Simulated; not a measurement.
Potential energy curve for NH, triplet.

Levels of theory: NEVPT2 = SC NEVPT2 on CASSCF(6,5)/cc-pVDZ, frozen core; CASSCF(6,5)/cc-pVDZ; UCCSD(T) = CCSD(T) on UHF/cc-pVDZ, frozen core run with an electronic-structure code; FCI = full CI/cc-pVDZ, frozen core.

Energies relative to the lowest point of each curve near equilibrium, in mEh:

```csv
R / Å,NEVPT2,"CASSCF(6,5)",UCCSD(T)
0.82,64.3,63.0,63.5
0.88,30.8,30.1,30.2
0.98,4.5,4.4,4.3
1.01,1.4,1.4,1.3
1.04,0.0,0.0,0.0
1.57,60.8,55.7,62.8
1.72,77.9,70.5,80.7
1.88,91.2,81.6,94.8
2.27,106.6,93.7,110.0
2.83,111.3,97.2,113.1
3.15,111.9,97.6,113.4
3.62,112.2,97.8,113.5
```

### Question
What does FCI give at the same points?

### Answer
0.82: 63.6; 0.88: 30.3; 0.98: 4.3; 1.01: 1.4; 1.04: 0.0; 1.57: 61.6; 1.72: 78.8; 1.88: 92.3; 2.27: 108.0; 2.83: 112.8; 3.15: 113.5; 3.62: 113.8 (mEh).

The unrestricted determinant behind UCCSD(T) is spin-contaminated at 1.41 to 4.10 Å (<S²> up to 3.0, against 2.00 for a pure triplet).
